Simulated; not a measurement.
# O on Al(111): change of the work function

Aim: the work function of Al(111) at several coverages of O (fcc site), and the dipole that each adsorbate carries.

Program: an electronic-structure code. Level of theory: plane-wave DFT, PBE, built-in PAW (set soft_1); PAW set soft_1. Results are calculated unless marked as measured.

## (1) Starting point

The cell holds 4 atoms: 4 Al. Cell: a = 2.864 Å, b = 2.864 Å, c = 25.015 Å, α = 90.0°, β = 90.0°, γ = 60.0°. Vacuum lies along c.

## (2) The clean slab

The bare slab comes first, as the zero from which every change is counted. The two lowest layers are held at bulk places and the upper ones relax. The dipole correction removes the false field that a one-sided slab makes across the periodic vacuum, so each face gets a flat vacuum level of its own.

Contents of input.yaml:

```yaml
crystal:
  lattice:
    - [2.8637824638, 0.0, 0.0]
    - [1.4318912319, 2.4801083646, 0.0]
    - [0.0, 0.0, 25.0148057707]
  atoms:
    - { symbol: Al, position: [0.0, 0.0, 0.3597869231] }
    - { symbol: Al, position: [0.3333333333, 0.3333333333, 0.4532623077] }
    - { symbol: Al, position: [0.6666666667, 0.6666666667, 0.5467376923] }
    - { symbol: Al, position: [0.0, 0.0, 0.6402130769] }
kpoints:
  mp_grid: { grid: [12, 12, 1] }
hamiltonian:
  xc: pbe
  pseudopotentials: { kind: paw, paw: { folder: soft_1 } }
scf:
  occupations: { method: fermi_dirac, width: 0.1 }
  convergence: { dr2_threshold: 1.0e-08 }
efield:
  axis: 3
  dipole_correction: true
  ramp_position: 0.97
  ramp_width: 0.06
relax:
  f_tol: 0.02
  max_steps: 60
  constraints: [{ sites: [0, 1] }]
output:
  write_potential: true
  write_density: true
  volumetric_format: npy
```

Started as:

```sh
dft run input.yaml --threads 2 --pin off --max-ram 4096MiB --backend cpu --events-out ev --progress --plain --runs-dir out
```

Numbers of over 12 decimals in the logs are rounded to 6 here.

Log:

```text
Engine: dft, aarch64-unknown-linux-gnu
Pseudopotentials: kind: paw
Pseudopotential: Al, paw, valence charge 3, recommended cutoff 420 eV (normal), soft_1/Al.paw
Functional definition: PBE
  parameter kappa = 0.804
  parameter beta = 0.066725
  exchange = pbe_x(kappa = kappa, mu = beta*pi^2/3)
  correlation = pbe_c(beta = beta)
Crystal: 4 atoms, lattice volume = 177.667 Å³
Basis set: ecut = 420 eV, 3467 PW (Γ), exchange–correlation on 40×40×360 points (8 copies of the dense FFT grid, shifted against one another)
Bands: 10, of which v1, the nominal top of the filled ones, is band 6 counted from 1 (5 counted from 0)
Symmetry: 6 space group operations
k-points: 19 of 144 (time reversal used)
Non-local potential: Al, projectors of the file, l = 0: 2, l = 1: 2, l = 2: 1
PAW form: soft (Blöchl's): semilocal exchange-correlation on the pseudo side does not see the compensation charge
PAW one-centre angular grid: Al, 110 points (default); XC on 64 Gauss nodes
Initial density: superposition of atomic densities (neutral atoms: chi_scale 0, normalization atom)
Initial wavefunctions: pseudopotential atomic-orbital guess
Functional: x = pbe(κ = 0.804, μ = 0.219515), c = pbe(β = 0.066725)
SCF iter   1: F=—  HF=-2149.892272 eV  |F-HF|=—  |Δ(HF+E_count)|=         —  Δρ=1.74e-2  dr2=4.45e0  ethr=3.10e-3  p=0.000 e·Å  D=3.44e-15 V/Å  ΔV_dip=-0.00 eV  dr2_dipole=1.92e-6  V_vac-E_F(+/−)=6.46/6.46 eV  ⟨swp⟩=9.1  Hψ=1823  notcnv=0
efield: sawtooth ramp at fractional position 0.9700 (set: `efield.ramp_position`, or a place that a band, a saddle search or an elastic batch's reference lends), width 0.0600; the density the first Hamiltonian is built on has a dipole p = 0.000 e·Å; the dipole correction subtracts the counter field D = 3.44e-15 V/Å, which shifts the + side's vacuum level by -0.00 eV against the − side's; the planar-averaged density in the ramp window peaks in size at 2.1e-8 e/Å³
preconditioner: auto → LDOS  [metal: Δε(μ)=0.103 eV  Ē_g=6.798 eV  σ=0.100 eV  W_gap=0.25  n_scr=12 (ndim 8)  ℏωp=9.7 eV  f_vac=0.496  D(μ)=1.85/eV (n_scr^D=10)  β→1.0]
SCF iter   2: F=—  HF=-2149.271364 eV  |F-HF|=—  |Δ(HF+E_count)|=   6.21e-1  Δρ=6.71e-3  dr2=1.34e-1  ethr=3.10e-3  p=-0.000 e·Å  D=-1.14e-4 V/Å  ΔV_dip=0.00 eV  dr2_dipole=5.05e-6  V_vac-E_F(+/−)=4.28/4.28 eV  ⟨swp⟩=3.2  Hψ=511  notcnv=0
SCF iter   3: F=—  HF=-2149.287405 eV  |F-HF|=—  |Δ(HF+E_count)|=   1.60e-2  Δρ=1.81e-3  dr2=3.77e-2  ethr=1.12e-3  p=-0.000 e·Å  D=-3.21e-5 V/Å  ΔV_dip=0.00 eV  dr2_dipole=2.75e-7  V_vac-E_F(+/−)=4.34/4.34 eV  ⟨swp⟩=2.4  Hψ=354  notcnv=0
SCF iter   4: F=—  HF=-2149.281726 eV  |F-HF|=—  |Δ(HF+E_count)|=   5.68e-3  Δρ=5.10e-4  dr2=4.40e-3  ethr=3.14e-4  p=-0.000 e·Å  D=-1.65e-5 V/Å  ΔV_dip=0.00 eV  dr2_dipole=6.44e-9  V_vac-E_F(+/−)=4.17/4.17 eV  ⟨swp⟩=2.1  Hψ=337  notcnv=0
SCF iter   5: F=—  HF=-2149.281233 eV  |F-HF|=—  |Δ(HF+E_count)|=   4.93e-4  Δρ=1.49e-4  dr2=2.21e-4  ethr=3.67e-5  p=-0.000 e·Å  D=-7.75e-6 V/Å  ΔV_dip=0.00 eV  dr2_dipole=1.99e-10  V_vac-E_F(+/−)=4.09/4.09 eV  ⟨swp⟩=2.3  Hψ=321  notcnv=0
SCF iter   6: F=—  HF=-2149.281230 eV  |F-HF|=—  |Δ(HF+E_count)|=   2.20e-6  Δρ=2.47e-5  dr2=5.62e-6  ethr=1.84e-6  p=-0.000 e·Å  D=-2.11e-6 V/Å  ΔV_dip=0.00 eV  dr2_dipole=3.46e-12  V_vac-E_F(+/−)=4.06/4.06 eV  ⟨swp⟩=2.5  Hψ=302  notcnv=0
SCF iter   7: F=—  HF=-2149.281270 eV  |F-HF|=—  |Δ(HF+E_count)|=   3.97e-5  Δρ=4.80e-6  dr2=1.46e-7  ethr=4.68e-8  p=-0.000 e·Å  D=-4.66e-7 V/Å  ΔV_dip=0.00 eV  dr2_dipole=1.40e-11  V_vac-E_F(+/−)=4.05/4.05 eV  ⟨swp⟩=2.4  Hψ=309  notcnv=0
SCF iter   8: F=-2149.281270 eV  HF=-2149.281270 eV  |F-HF|=4.26e-9  |Δ(HF+E_count)|=   7.53e-8  Δρ=6.70e-7  dr2=1.32e-9  ethr=8.33e-11  p=-0.000 e·Å  D=-7.22e-8 V/Å  ΔV_dip=0.00 eV  dr2_dipole=1.52e-12  V_vac-E_F(+/−)=4.05/4.05 eV  ⟨swp⟩=10.4  Hψ=1396  notcnv=0
SCF 1 converged in 8 iterations: F = -2149.281270 eV  dr2 = 1.32e-9
  greatest PAW one-centre occupation: 0.463 electrons in one spin orbital (limit 2), on the Al atom at site 0 (counted from 0), in its partial waves of l = 0
relax step   1: F+E_penalty+E_count = -2149.28127027 eV  Δ(F+E_penalty+E_count) = +0.000e0 eV  max|allowed force component| = 1.323e-1 eV/Å  Δτ_max = 0.0000 Å  (8 SCF iters, accepted)
Initial density: handed on by an earlier stage of this run
Initial wavefunctions: those handed on with the density
iter 1 solved again at ethr=3.36e-4 eV; its pass at ethr=3.10e-3 eV (dr2=4.04e-2 eV) is discarded
SCF iter   1: F=—  HF=-2149.287733 eV  |F-HF|=—  |Δ(HF+E_count)|=         —  Δρ=1.35e-3  dr2=3.92e-2  ethr=3.36e-4  p=-0.000 e·Å  D=-7.39e-8 V/Å  ΔV_dip=0.00 eV  dr2_dipole=4.78e-3  V_vac-E_F(+/−)=4.05/4.05 eV  ⟨swp⟩=1.1  Hψ=1141  notcnv=0
efield: sawtooth ramp at fractional position 0.9700 (set: `efield.ramp_position`, or a place that a band, a saddle search or an elastic batch's reference lends), width 0.0600; the density the first Hamiltonian is built on has a dipole p = -0.000 e·Å; the dipole correction subtracts the counter field D = -7.39e-8 V/Å, which shifts the + side's vacuum level by +0.00 eV against the − side's; the planar-averaged density in the ramp window peaks in size at 1.4e-7 e/Å³
preconditioner: auto → LDOS  [metal: Δε(μ)=0.062 eV  Ē_g=6.503 eV  σ=0.100 eV  W_gap=0.15  n_scr=12 (ndim 8)  ℏωp=9.7 eV  f_vac=0.521  D(μ)=1.95/eV (n_scr^D=10)  β→1.0]
SCF iter   2: F=—  HF=-2149.284585 eV  |F-HF|=—  |Δ(HF+E_count)|=   3.15e-3  Δρ=4.32e-4  dr2=1.30e-3  ethr=3.27e-4  p=0.000 e·Å  D=4.44e-6 V/Å  ΔV_dip=-0.00 eV  dr2_dipole=2.66e-4  V_vac-E_F(+/−)=4.03/4.03 eV  ⟨swp⟩=1.9  Hψ=250  notcnv=0
SCF iter   3: F=—  HF=-2149.284451 eV  |F-HF|=—  |Δ(HF+E_count)|=   1.34e-4  Δρ=2.01e-4  dr2=3.24e-4  ethr=1.08e-5  p=0.000 e·Å  D=4.99e-5 V/Å  ΔV_dip=-0.00 eV  dr2_dipole=1.57e-6  V_vac-E_F(+/−)=4.02/4.02 eV  ⟨swp⟩=2.5  Hψ=347  notcnv=0
SCF iter   4: F=—  HF=-2149.284417 eV  |F-HF|=—  |Δ(HF+E_count)|=   3.36e-5  Δρ=2.11e-5  dr2=3.46e-6  ethr=2.70e-6  p=0.000 e·Å  D=7.20e-5 V/Å  ΔV_dip=-0.00 eV  dr2_dipole=1.23e-7  V_vac-E_F(+/−)=4.02/4.02 eV  ⟨swp⟩=2.1  Hψ=261  notcnv=0
SCF iter   5: F=—  HF=-2149.284426 eV  |F-HF|=—  |Δ(HF+E_count)|=   8.68e-6  Δρ=7.11e-6  dr2=1.81e-7  ethr=2.88e-8  p=0.000 e·Å  D=6.53e-5 V/Å  ΔV_dip=-0.00 eV  dr2_dipole=9.03e-9  V_vac-E_F(+/−)=4.02/4.02 eV  ⟨swp⟩=2.3  Hψ=341  notcnv=0
SCF iter   6: F=—  HF=-2149.284426 eV  |F-HF|=—  |Δ(HF+E_count)|=   1.28e-7  Δρ=1.34e-6  dr2=1.00e-8  ethr=8.33e-11  p=0.000 e·Å  D=5.93e-5 V/Å  ΔV_dip=-0.00 eV  dr2_dipole=6.86e-11  V_vac-E_F(+/−)=4.02/4.02 eV  ⟨swp⟩=10.2  Hψ=1363  notcnv=0
SCF iter   7: F=-2149.284426 eV  HF=-2149.284426 eV  |F-HF|=1.02e-9  |Δ(HF+E_count)|=   6.78e-9  Δρ=2.28e-7  dr2=3.57e-10  ethr=8.33e-11  p=0.000 e·Å  D=5.90e-5 V/Å  ΔV_dip=-0.00 eV  dr2_dipole=4.85e-13  V_vac-E_F(+/−)=4.02/4.02 eV  ⟨swp⟩=8.7  Hψ=1155  notcnv=0
SCF 2 converged in 7 iterations: F = -2149.284426 eV  dr2 = 3.57e-10
  greatest PAW one-centre occupation: 0.463 electrons in one spin orbital (limit 2), on the Al atom at site 3 (counted from 0), in its partial waves of l = 0
relax step   2: F+E_penalty+E_count = -2149.28442617 eV  Δ(F+E_penalty+E_count) = -3.156e-3 eV  max|allowed force component| = 5.717e-2 eV/Å  Δτ_max = 0.0624 Å  (7 SCF iters, accepted)
SCF iter   1: F=—  HF=-2149.284808 eV  |F-HF|=—  |Δ(HF+E_count)|=         —  Δρ=2.16e-4  dr2=1.08e-3  ethr=4.14e-5  p=0.000 e·Å  D=5.90e-5 V/Å  ΔV_dip=-0.00 eV  dr2_dipole=1.88e-4  V_vac-E_F(+/−)=4.02/4.02 eV  ⟨swp⟩=2.6  Hψ=658  notcnv=0
efield: sawtooth ramp at fractional position 0.9700 (set: `efield.ramp_position`, or a place that a band, a saddle search or an elastic batch's reference lends), width 0.0600; the density the first Hamiltonian is built on has a dipole p = 0.000 e·Å; the dipole correction subtracts the counter field D = 5.90e-5 V/Å, which shifts the + side's vacuum level by -0.00 eV against the − side's; the planar-averaged density in the ramp window peaks in size at 5.2e-8 e/Å³
preconditioner: auto → LDOS  [metal: Δε(μ)=0.067 eV  Ē_g=6.492 eV  σ=0.100 eV  W_gap=0.16  n_scr=12 (ndim 8)  ℏωp=9.7 eV  f_vac=0.520  D(μ)=1.91/eV (n_scr^D=10)  β→1.0]
SCF iter   2: F=—  HF=-2149.284703 eV  |F-HF|=—  |Δ(HF+E_count)|=   1.05e-4  Δρ=1.29e-4  dr2=8.61e-5  ethr=8.99e-6  p=0.000 e·Å  D=7.31e-5 V/Å  ΔV_dip=-0.00 eV  dr2_dipole=8.00e-7  V_vac-E_F(+/−)=4.02/4.02 eV  ⟨swp⟩=1.3  Hψ=348  notcnv=0
SCF iter   3: F=—  HF=-2149.284708 eV  |F-HF|=—  |Δ(HF+E_count)|=   5.22e-6  Δρ=2.31e-5  dr2=1.01e-5  ethr=7.17e-7  p=-0.000 e·Å  D=-1.95e-5 V/Å  ΔV_dip=0.00 eV  dr2_dipole=1.89e-6  V_vac-E_F(+/−)=4.02/4.02 eV  ⟨swp⟩=2.9  Hψ=390  notcnv=0
SCF iter   4: F=—  HF=-2149.284707 eV  |F-HF|=—  |Δ(HF+E_count)|=   1.25e-6  Δρ=5.46e-6  dr2=6.38e-7  ethr=8.40e-8  p=-0.000 e·Å  D=-4.14e-5 V/Å  ΔV_dip=0.00 eV  dr2_dipole=1.03e-7  V_vac-E_F(+/−)=4.02/4.02 eV  ⟨swp⟩=1.4  Hψ=227  notcnv=0
SCF iter   5: F=—  HF=-2149.284707 eV  |F-HF|=—  |Δ(HF+E_count)|=   4.09e-7  Δρ=9.37e-7  dr2=2.72e-9  ethr=8.33e-11  p=-0.000 e·Å  D=-4.69e-5 V/Å  ΔV_dip=0.00 eV  dr2_dipole=4.08e-10  V_vac-E_F(+/−)=4.02/4.02 eV  ⟨swp⟩=8.5  Hψ=1454  notcnv=0
SCF iter   6: F=-2149.284707 eV  HF=-2149.284707 eV  |F-HF|=3.43e-10  |Δ(HF+E_count)|=   1.16e-8  Δρ=2.37e-7  dr2=2.97e-10  ethr=2.27e-11  p=-0.000 e·Å  D=-5.11e-5 V/Å  ΔV_dip=0.00 eV  dr2_dipole=6.86e-11  V_vac-E_F(+/−)=4.02/4.02 eV  ⟨swp⟩=6.2  Hψ=1156  notcnv=0
SCF 3 converged in 6 iterations: F = -2149.284707 eV  dr2 = 2.97e-10
relax step   3: F+E_penalty+E_count = -2149.28470694 eV  Δ(F+E_penalty+E_count) = -2.808e-4 eV  max|allowed force component| = 2.476e-3 eV/Å  Δτ_max = 0.0093 Å  (6 SCF iters, accepted)
NSCF: frozen V_eff on 19 k-points
the band table was solved once a step of the walk had ended and its energy, with any forces and stress, was formed, with the checks that follow a solve (1970 applications of the Hamiltonian). They found nothing against the state; the energy, forces and stress were not computed again (output.eigenvalues in the input reference)
SCF converged after 6 iterations
Free energy (F): -2149.284707 eV
Harris-Foulkes:  -2149.284707 eV  (|F-HF|=3.43e-10)
Internal energy: -2149.222198 eV  (E = F + TS)
E sigma→0 (E₀):  -2149.253453 eV
Entropy (-TS):   -0.062509 eV (-15.627 meV/atom)
Fermi energy:    0.476011 eV
Dipole field:    D = -0.000063 V/Å  (p = -0.000062 e·Å, saw-weighted, corrected)
Work function:   Φ+ = 4.0200 eV   Φ− = 4.0184 eV
Levels:          The Fermi level and band energies are counted from a zero that moves with the ramp; work functions are not
--- Per-component energies (eV) ---
  E_band       = -44.447921
  E_kinetic    = 86.551373
  E_local      = -3012.623233  (includes V_loc(G=0)·N_el)
  E_nonlocal   = 40.274591
  E_hartree    = 1484.507108
  E_xc         = -148.583326
  E_vxc        = -113.747623  (∫ρ·V_xc dr)
  E_paw        = -1877.520899  (= ΣΔE_a)
  E_vpaw       = -13.917370  (= ΣTr[D̂ρ^β])
  E_aug_tail   = -0.000009  (compensation charges beyond the density's cutoff)
  E_efield     = 0.000000  (sawtooth field / dipole correction)
  E_vefield    = -0.000021  (∫n·V_field dr)
  E_ewald      = 1278.172196
  E_smearing   = -0.062509  (= −TS)
  E_closure    = 0.000000  (closes the sum)
  Σ components = -2149.284707   (vs F -2149.284707, Δ=0.00e0)
--- Forces (eV/Å), atoms counted from 1 ---
  atom   1  Al     0.00000000     0.00000000     0.01109189
  atom   2  Al    -0.00000000     0.00000000    -0.01207765
  atom   3  Al    -0.00000000    -0.00000000    -0.00148926
  atom   4  Al     0.00000000    -0.00000000     0.00247648
  max |Σ_I F_I| component: 1.46e-6 eV/Å
--- Band table (eV; the first three rows and the last of 19) ---
  k-point 0: bands = ["-10.3237", "-9.2301", "-7.6221", "-5.3483", "-2.8903", "0.0371", "2.5898", "4.0103", "4.4317", "5.4461"]
  k-point 1: bands = ["-10.1572", "-9.0644", "-7.4577", "-5.1840", "-2.7340", "0.1928", "2.7450", "4.1736", "4.5978", "5.6075"]
  k-point 2: bands = ["-9.6588", "-8.5687", "-6.9657", "-4.6934", "-2.2658", "0.6532", "3.1892", "4.6387", "5.0761", "5.6462"]
  k-point 18: bands = ["-2.6090", "-2.5315", "-2.5310", "-1.6046", "-1.6004", "-1.4779", "-0.1671", "-0.1667", "0.8291", "2.3609"]
--- Relaxed structure (3 steps of the walk, 3 accepted, 0 SCFs on fresh bases) ---
  F+E_penalty+E_count = -2149.28470694 eV   max|allowed force component| = 2.476e-3 eV/Å
  atoms:
    - { symbol: Al, position: [0.0, 0.0, 0.3597869231] }
    - { symbol: Al, position: [0.333333, 0.333333, 0.453262] }
    - { symbol: Al, position: [0.666667, 0.666667, 0.544617] }
    - { symbol: Al, position: [0, 0, 0.637886] }
```

Elapsed: 5.2 s, on 2 threads of Arm Neoverse V2, shared host; peak memory 0.34 GiB; 10 s of CPU time.

The steps of the relaxation:

```tsv
step	energy less that of the first step (eV)	largest force component (eV/Å)
1	0.0000	0.1323
2	-0.0032	0.0572
3	-0.0034	0.0025
```

Forces are held to the 6 operations that the run works with; a distortion that breaks them can't arise in this run.

The atoms that moved most (Å):

```tsv
atom	dx	dy	dz	length
Al4	0.000	0.000	-0.058	0.058
Al3	0.000	0.000	-0.053	0.053
```

The relaxed structure:

```xyz
4
Lattice="2.8638 0.0000 0.0000 1.4319 2.4801 0.0000 0.0000 0.0000 25.0148" Properties=species:S:1:pos:R:3
Al    0.0000    0.0000    9.0000
Al    1.4319    0.8267   11.3383
Al    2.8638    1.6534   13.6235
Al    0.0000    0.0000   15.9566
```

Numbers from this step:

```
energy at zero smearing   : -2149.2535 eV
work function, upper face : 4.020 eV
dipole along the normal   : -6.18e-5 e·Å
```

Running mean over 2.338 Å of the planar mean; the ramp of the sawtooth is left out. The electron's electrostatic potential energy less the Fermi level by z:

```tsv
z (Å)	electron's electrostatic potential energy less the Fermi level (eV)
3.5	4.02
4.0	4.02
4.5	4.02
5.0	4.01
5.5	3.99
6.0	3.92
6.5	3.69
7.0	2.91
7.5	1.04
8.0	-1.000
8.5	-2.98
9.0	-3.91
9.5	-4.06
10.0	-4.08
10.5	-4.11
11.0	-4.11
11.5	-4.16
12.0	-4.28
12.5	-4.28
13.0	-4.27
13.5	-4.15
14.0	-4.12
14.5	-4.12
15.0	-4.10
15.5	-4.07
16.0	-3.88
16.5	-2.83
17.0	-0.823
17.5	1.23
18.0	3.02
18.5	3.72
19.0	3.93
19.5	3.99
20.0	4.01
20.5	4.02
21.0	4.02
21.5	4.02
```

The relaxation took 3 steps and lowered the energy by 0.0034 eV; the largest force on the free atoms ends at 0.0025 eV/Å.

The work function of the upper face is 4.02 eV.

[end of part 1 of 4]

[Logs are printed without paths, hosts, clocks, repeated set-up lines and the standing remarks that a program may print on its own settings, such as how far it seeks lower states.]

[Hosts, paths, dates, database ids (printed as entryN), source tags and the programs' standing remarks are cut or masked in the printed files.]

[Maps of the electrostatic potential energy from the program leave out the sawtooth potential of an applied field or a dipole correction, so their vacuum need not be flat; planar profiles and work functions include it.]
